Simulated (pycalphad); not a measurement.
**Effect of Sn content in Zn-Sn**

Source of the numbers: pycalphad with the COST 507 light-alloy database (1999); pressure 1 atm. The database dates from 1999; later assessments differ in places, in temperatures and in the compounds included. Amounts are mole fractions of atoms.

Task: One of these alloys has its liquidus at 664 K, its solidus at 472 K, and holds HCP_ZN 0.93, BCT_A5 0.07 at 310 K. Which?
(A) Zn-34.36Sn (wt.%)
(B) Zn-43.57Sn (wt.%)
(C) Zn-12.77Sn (wt.%)
(D) Zn-9.707Sn (wt.%)
(E) Zn-18.62Sn (wt.%)

Result: C, Zn-12.77Sn (wt.%). The others: Zn-9.707Sn (wt.%), liquidus 669, solidus 472; Zn-18.62Sn (wt.%), liquidus 656, solidus 472; Zn-34.36Sn (wt.%), liquidus 644, solidus 472; Zn-43.57Sn (wt.%), liquidus 638, solidus 472

HCP_ZN is hcp (Zn); BCT_A5 is bct (Sn).
